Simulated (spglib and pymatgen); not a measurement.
# Gd(PRu)2 in I4/mmm

Space group I4/mmm (No. 139); a = 4.0404 Å, b = 4.0404 Å, c = 9.6590 Å, α = 90.00°, β = 90.00°, γ = 90.00°

```
atom  site  symmetry       x       y       z
----  ----  --------  ------  ------  ------
Gd      2a     4/mmm  0.0000  0.0000  0.0000
P       4e       4mm  0.0000  0.0000  0.3724
Ru      4d      -4m2  0.0000  0.5000  0.2500
```

Describe the stacking of atomic layers parallel to (001) and the surface mesh of an ideal cut.

Surface mesh 4.040 Å × 4.040 Å, angle 90.0°, area 16.33 Å². The stacking repeats (up to a lateral shift) every 4.829 Å. Layers (atoms within 0.1 Å grouped), per mesh:

```
layer  height (Å)  atoms  gap to next (Å)
-----  ----------  -----  ---------------
1            0.00      P             1.18
2            1.18    Ru2             1.18
3            2.37      P             1.23
4            3.60     Gd             1.23
```

Structure: Materials Project mp-672215, relaxed with DFT. (spglib and pymatgen; tolerance 0.01 Å.)
